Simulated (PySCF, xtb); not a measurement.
Zr(OH)4 (H4O4Zr), SMILES [OH][Zr]([OH])([OH])[OH], multiplicity 1.

GFN2-xTB (xtb 6.7.1) at its own geometry gives an orbital gap of 4.87 eV and a dipole moment of 0.02 D.

Coordinates come from a PBE-D3(BJ)/def2-SVP optimisation. The multiplicity is an assumed one; other spin states were not compared. The isomer is the one that the SMILES or the coordinates give; other isomers of the formula were not compared. The def2 effective core potentials stand for the cores of Zr; spin–orbit coupling is left out. The values are those of a single conformer.

What does ωB97X/def2-TZVP in PySCF give? (An estimate is asked for; the answer gives what the named calculation found.)

gap 12.66 eV (levels -10.95 and 1.71 eV), dipole 0.00 D.
